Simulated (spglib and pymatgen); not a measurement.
```
CELL_PARAMETERS angstrom
      5.83310     0.00000     0.00000
      0.00000     5.89089     0.00000
     -5.76991     0.00000     8.28083
ATOMIC_POSITIONS crystal
  Sr 0.75942 0.46356 0.75084
  Sr 0.24058 0.53644 0.24916
  Sr 0.24058 0.96356 0.74916
  Sr 0.75942 0.03644 0.25084
  Tb 0.50000 0.50000 0.00000
  Tb 0.50000 0.00000 0.50000
  Ir 0.00000 0.00000 0.00000
  Ir 0.00000 0.50000 0.50000
  O  0.23224 0.19973 0.96177
  O  0.76776 0.80027 0.03823
  O  0.76776 0.69973 0.53823
  O  0.23224 0.30027 0.46177
  O  0.15616 0.72855 0.95973
  O  0.84384 0.27145 0.04027
  O  0.84384 0.22855 0.54027
  O  0.15616 0.77145 0.45973
  O  0.30791 0.51855 0.73421
  O  0.69209 0.48145 0.26579
  O  0.69209 0.01855 0.76579
  O  0.30791 0.98145 0.23421
```

Q: Compute the reciprocal basis b1, b2, b3 (a_i·b_j = 2π δ_ij).

A: rows in 1/Å:
```
1.0772  0.0000  0.7505
0.0000  1.0666  0.0000
0.0000  0.0000  0.7588
```

Zone volume 0.8717 Å⁻³.

Q: How many irreducible k-points remain of a Γ-centred 10×8×6 mesh, with time reversal?

A: 160 of 480.

The structure is the DFT-relaxed one (GGA, GGA+U or r2SCAN) of Materials Project entry mp-6362. (spglib and pymatgen; tolerance 0.01 Å.)
